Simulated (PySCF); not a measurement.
Gas-phase reaction: 3 WOCl₄ + 3 Cl₂ → 3 WCl₆ + O₃

Computed with PySCF and rigid-rotor harmonic-oscillator thermochemistry at 1 bar. † marks an energy on the PBE0/def2-TZVP geometry and frequencies. All species are closed-shell singlets. B3LYP is the form with VWN-RPA correlation. W: scalar-relativistic def2 core potential, no spin-orbit coupling. Strong static correlation: O₃.

BLYP/def2-TZVP† gives ΔH°(298 K) = 457 kJ.

Q: What do PBE/def2-TZVP†, HF/def2-TZVP†, B3LYP/def2-TZVP† give?

A: PBE/def2-TZVP†: 375 kJ; HF/def2-TZVP†: 777 kJ; B3LYP/def2-TZVP†: 510 kJ. For scale, ΔH°(298 K) is 457 kJ at this level, 521 kJ at ωB97M-V/def2-TZVP†, and runs from -20 to 777 kJ over the 17 levels computed.
